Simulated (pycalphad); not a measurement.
An equivalent pycalphad script:

```python
from pycalphad import Database, equilibrium, calculate, variables as v
import numpy as np
db = Database('COST507.tdb')
comps = ['CE', 'AL', 'VA']
phases = ['AL11_CEND3H', 'AL11_CEND3L', 'AL2_CEND', 'AL3_CEND', 'AL_CEND', 'AL_CEND3H', 'AL_CEND3L', 'BCC_A2', 'FCC_A1', 'LIQUID']
eq = equilibrium(db, comps, phases, {v.X('AL'): 0.872, v.T: np.arange(1750, 499, -50), v.P: 101325, v.N: 1}, output=['HM', 'SM'])
```

Source of the numbers: pycalphad with the COST 507 light-alloy database (1999); pressure 1 atm. The database dates from 1999; later assessments differ in places, in temperatures and in the compounds included. Amounts are mole fractions of atoms.

Results at three of the temperatures:

```
T = 1700.00 K, P = 101325 Pa, N = 1 mol of atoms
G = -123798 J/mol, H = 34376 J/mol, S = 93.04 J/(mol K)  (SER reference)
chemical potentials (J/mol): Ce -253396, Al -104775
phase             fraction      x(Ce)      x(Al)
LIQUID              1.0000     0.1280     0.8720
```

```
T = 1050.00 K, P = 101325 Pa, N = 1 mol of atoms
G = -69939 J/mol, H = 3733 J/mol, S = 70.16 J/(mol K)  (SER reference)
chemical potentials (J/mol): Ce -224635, Al -47231
phase             fraction      x(Ce)      x(Al)
LIQUID              0.5161     0.0471     0.9529
AL11_CEND3L         0.4839     0.2143     0.7857
```

```
T = 600.00 K, P = 101325 Pa, N = 1 mol of atoms
G = -43912 J/mol, H = -15951 J/mol, S = 46.60 J/(mol K)  (SER reference)
chemical potentials (J/mol): Ce -206883, Al -19990
phase             fraction      x(Ce)      x(Al)
AL11_CEND3L         0.5973     0.2143     0.7857
FCC_A1              0.4027      1e-14     1.0000
```

Changes of the phase set, refined by bisection:

```csv
T (°C),phases above,phases below
1152.1,LIQUID,AL11_CEND3H + LIQUID
1019.9,AL11_CEND3H + LIQUID,AL11_CEND3L + LIQUID
623.9,AL11_CEND3L + LIQUID,AL11_CEND3L + FCC_A1
```

Database names, with the compositions (at.%) that they take in these runs: AL11_CEND3H: Al 79 Ce 21; AL11_CEND3L: Al 79 Ce 21. FCC_A1 is fcc.
